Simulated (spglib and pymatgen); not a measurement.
Simulated powder pattern, Cu Kα, λ = 1.54184 Å (kinematic, ideal powder, no thermal factors, no anomalous dispersion; the 14 strongest lines at most, above 1 %, up to 2θ = 90°):

| 2θ (°) | I/Imax (%) |
|---|---|
| 18.94 | 27 |
| 21.91 | 8.4 |
| 31.17 | 100 |
| 36.73 | 14 |
| 44.67 | 32 |
| 48.92 | 5.9 |
| 50.28 | 3.3 |
| 55.47 | 40 |
| 59.16 | 6.0 |
| 65.01 | 20 |
| 68.39 | 6.0 |
| 73.86 | 18 |
| 82.32 | 6.6 |
| 85.44 | 3.5 |

**Question.** To which candidate does the pattern belong?
(A) Sr2MnReO6, Fm-3m (No. 225), a = b = c = 8.1150 Å, α = β = γ = 90.00°
(B) SrPrMnO4, I4mm (No. 107), a = b = 3.8668 Å, c = 12.8535 Å, α = β = γ = 90.00°
(C) Sr2Mn2SeO4, Pnma (No. 62), a = 9.6654 Å, b = 10.4486 Å, c = 6.3544 Å, α = β = γ = 90.00°
(D) Sr2NdMn2O7, I4/mmm (No. 139), a = b = 3.9151 Å, c = 20.1014 Å, α = β = γ = 90.00°

**Answer.** A, Sr2MnReO6, Fm-3m (No. 225), a = b = c = 8.1150 Å, α = β = γ = 90.00°

Other candidates: SrPrMnO4, DFT-relaxed, Materials Project mp-1217972; Sr2Mn2SeO4, DFT-relaxed, Materials Project mp-1201675; Sr2NdMn2O7, DFT-relaxed, Materials Project mp-1218717.

Coordinates from mp-1205767 of the Materials Project (computed, not measured). By spglib and pymatgen, symprec 0.01 Å.
